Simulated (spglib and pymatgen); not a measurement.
# PrCoGe in P4/nmm

Space group P4/nmm, origin choice 1 (No. 129); a = 4.309 Å, b = 4.309 Å, c = 6.624 Å, α = 90.00°, β = 90.00°, γ = 90.00°

```csv
atom,site,symmetry,x,y,z
Pr,2c,4mm,0.5000,0.0000,0.3055
Co,2a,-4m2,0.0000,0.0000,0.0000
Ge,2c,4mm,0.0000,0.5000,0.1863
```

Q: Expand the sites to the full conventional cell.

A: 6 atoms, in fractional coordinates:

```csv
atom,x,y,z
Pr,0.0000,0.5000,0.6945
Pr,0.5000,0.0000,0.3055
Co,0.0000,0.0000,0.0000
Co,0.5000,0.5000,0.0000
Ge,0.0000,0.5000,0.1863
Ge,0.5000,0.0000,0.8137
```

Structure: Materials Project mp-567712, relaxed with DFT. By spglib and pymatgen, symprec 0.01 Å.
